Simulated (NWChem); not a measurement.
A series in which one site is exchanged, each optimised at PBE0/def2-SVP with NWChem, gas phase unless a solvent is named. All stand in one matching conformer (torsions within 35°), which need not be the lowest. For some, no frequency run checked for a minimum. def2 effective core potentials on In; no spin-orbit coupling.

A: BN=C=O (CH$_{2}$BNO; site = B)
B: O=C=[N][InH2] (CH₂InNO; site = In)
C: O=C=[N][AlH2] (CH$_{2}$AlNO; site = Al)
D: O=C=[N][GaH2] (CH₂GaNO; site = Ga)

Rank them by orbital gap (eV), PBE0/def2-SVP, lowest first.

B (5.59), D (6.15), A (6.33), C (6.57)
